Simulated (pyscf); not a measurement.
Single points on ωB97X-D3(BJ)/def2-SVP structures (PySCF, gas phase).

### Question
Cl–GeH(Cl)–Cl (SMILES [Cl][GeH]([Cl])[Cl]) + F–SiH₂–SiH₃ (SMILES F[SiH2][SiH3]) -> Cl–Ge:–Cl (SMILES [Cl][Ge][Cl]) [singlet] + H₃Si–SiH₂–Cl (SMILES [SiH3][SiH2]Cl) + HF (SMILES F)
Surface: singlet. Broken: Cl–Ge, Ge–H, F–Si. Formed: Cl–Si, F–H. Give ΔE‡ and ΔE from ωB97M-D3(BJ)/def2-TZVP, relative to the separated reactants.

### Answer
ΔE‡ = 2.18 eV, ΔE = +1.41 eV. Zero-point energy shifts the barrier by +0.02 eV. It is a multi-bond step, with an imaginary mode of 254i cm⁻¹. On the reactant side the descent ends in a complex (not fully relaxed), 0.21 eV under the separated species and 2.42 eV under the saddle at ωB97X-D3(BJ)/def2-TZVP. On the product side the descent ends in a bound adduct (not fully relaxed), 0.59 eV under the separated species and 1.19 eV under the saddle at ωB97X-D3(BJ)/def2-TZVP. One saddle was located; it need not be the lowest between these sides. Elements up to Kr have no core potential and no relativistic terms here.
